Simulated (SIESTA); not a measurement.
Input and output of a self-consistent single point for Si (R-3m, 2 atoms in the cell) (SIESTA).

Computed with GGA PBEsol, numerical atomic orbitals DZP, PseudoDojo PBEsol standard norm-conserving potentials (rewritten from UPF to PSML) (SIESTA).

```yaml
crystal:
  lattice:
    - [0.00000, 2.70735, 2.70735]
    - [2.70735, 0.00000, 2.70735]
    - [2.70735, 2.70735, 0.00000]
  atoms:
    - { symbol: Si, position: [0.00533, 0.00533, 0.00533] }
    - { symbol: Si, position: [0.25000, 0.25000, 0.25000] }
```

Reference input (self-consistent single point, DFT, GGA PBEsol, numerical atomic orbitals DZP, PseudoDojo PBEsol standard norm-conserving potentials (rewritten from UPF to PSML)): XC.functional = GGA; XC.authors = PBEsol; potentials = PseudoDojo PBEsol standard; PAO.BasisSize = DZP; PAO.EnergyShift = 0.01 Ry; MeshCutoff = 300 Ry; kgrid.MonkhorstPack = 8 8 8; OccupationFunction = FD; ElectronicTemperature = 116.05 K; MaxSCFIterations = 150; SCF.Mixer.Method = Broyden; SCF.Mixer.Weight = 0.2. This run's input differs from it in these lines:

```diff
@@ -27,5 +27,5 @@
 %block kgrid.MonkhorstPack
-    8   0   0  0.0
-    0   8   0  0.0
-    0   0   8  0.0
+    7   0   0  0.0
+    0   7   0  0.0
+    0   0   7  0.0
 %endblock kgrid.MonkhorstPack
```

Output (repeated stretches shortened):

```
        iscf     Eharris(eV)        E_KS(eV)     FreeEng(eV)     dDmax    Ef(eV) dHmax(eV)
   scf:    1     -229.148855     -230.002338     -230.002338  1.620029 -4.454936  0.307713
   scf:    2     -230.009944     -230.006195     -230.006195  0.007413 -4.402877  0.229341
   scf:    3     -230.015251     -230.011207     -230.011207  0.022310 -4.281513  0.002894
   scf:    4     -230.011218     -230.011212     -230.011212  0.000184 -4.281235  0.002539
   scf:    5     -230.011220     -230.011216     -230.011216  0.000218 -4.281093  0.001856
   [... 5 lines left out ...]
   scf:   11     -230.011221     -230.011221     -230.011221  0.000022 -4.280684  0.000200
   scf:   12     -230.011221     -230.011221     -230.011221  0.000015 -4.280664  0.000151
   scf:   13     -230.011221     -230.011221     -230.011221  0.000010 -4.280665  0.000116
   scf:   14     -230.011221     -230.011221     -230.011221  0.000008 -4.280645  0.000090
SCF Convergence by DM+H criterion
max |DM_out - DM_in|         :     0.0000076411
max |H_out - H_in|      (eV) :     0.0000898540
SCF cycle converged after 14 iterations

Using DM_out to compute the final energy and forces

siesta: E_KS(eV) =             -230.0112

siesta: E_KS - E_eggbox =      -230.0112

siesta: Atomic forces (eV/Ang):
     1   -0.444570   -0.444570   -0.444570
     2    0.444781    0.444781    0.444781
   Tot    0.000211    0.000211    0.000211
   Max    0.444781
   Res    0.444675    sqrt( Sum f_i^2 / 3N )
   Max    0.444781    constrained

Stress tensor Voigt[x,y,z,yz,xz,xy] (kbar):      -16.09      -16.09      -16.09      -13.78      -13.78      -13.78
(Free)E + p*V (eV/cell)     -229.6126
Target enthalpy (eV/cell)     -230.0112

siesta: Program's energy decomposition (eV):
siesta: FreeEng =      -230.011221

   [... lines left out ...]
siesta:    -0.010044   -0.008604   -0.008604
siesta:    -0.008604   -0.010044   -0.008604
siesta:    -0.008604   -0.008604   -0.010044

siesta: Cell volume =         39.688541 Ang**3

siesta: Pressure (static):
siesta:                Solid            Molecule  Units
siesta:           0.00010939         -0.00005227  Ry/Bohr**3
siesta:           0.01004376         -0.00479959  eV/Ang**3
siesta:          16.09188353         -7.68978793  kBar
```

The run converged in 14 iterations. Against the reference run the free energy rises by 3.0 meV/atom, the pressure moves little (1.59 to 1.61 GPa), the largest force hardly changes (0.769 to 0.770 eV/Å) and the gap on the mesh goes from 0.318 to 0.255 eV.

The starting cell has typed, rounded lattice constants, without a prior relaxation at this level. Its lattice was rescaled by up to half a per cent. One atom was moved a little off its site on purpose. Values carry the incompleteness of an atom-centred basis.
